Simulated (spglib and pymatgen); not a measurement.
## Hf$_{5}$Sn$_{4}$ in P6₃/mcm

```cif
data_Hf10Sn8
_chemical_formula_sum 'Hf10 Sn8'
_space_group_name_H-M_alt 'P63/mcm'
_space_group_IT_number 193
_space_group_name_Hall '-P 6c 2'
_cell_length_a 8.72536
_cell_length_b 8.72536
_cell_length_c 5.86917
_cell_angle_alpha 90.000
_cell_angle_beta 90.000
_cell_angle_gamma 120.000
loop_
_atom_site_label
_atom_site_type_symbol
_atom_site_symmetry_multiplicity
_atom_site_Wyckoff_symbol
_atom_site_fract_x
_atom_site_fract_y
_atom_site_fract_z
_atom_site_occupancy
Hf1 Hf 4 d 0.33333 0.66667 0.00000 1
Hf2 Hf 6 g 0.28161 0.28161 0.75000 1
Sn1 Sn 2 b 0.00000 0.00000 0.00000 1
Sn2 Sn 6 g 0.38736 0.38736 0.25000 1
```

**Question.** How many optical modes are there at Γ, of which symmetry, and which show in IR and Raman spectra?

**Answer.** Point group 6/mmm, 18 atoms in the primitive cell, 54 modes. Γ = 2A1g + 3A2g + B1g + 2B2g + 3E1g + 5E2g + 4A2u + 4B1u + 2B2u + 6E1u + 4E2u. Acoustic: A2u + E1u. IR active: 3A2u + 5E1u. Raman active: 2A1g + 3E1g + 5E2g. Silent: 3A2g + B1g + 2B2g + 4B1u + 2B2u + 4E2u. (Labels as in phonopy's character tables, standard setting.)

The structure is the DFT-relaxed one (GGA, GGA+U or r2SCAN) of Materials Project entry mp-510691. Analysis: spglib and pymatgen, 0.01 Å.
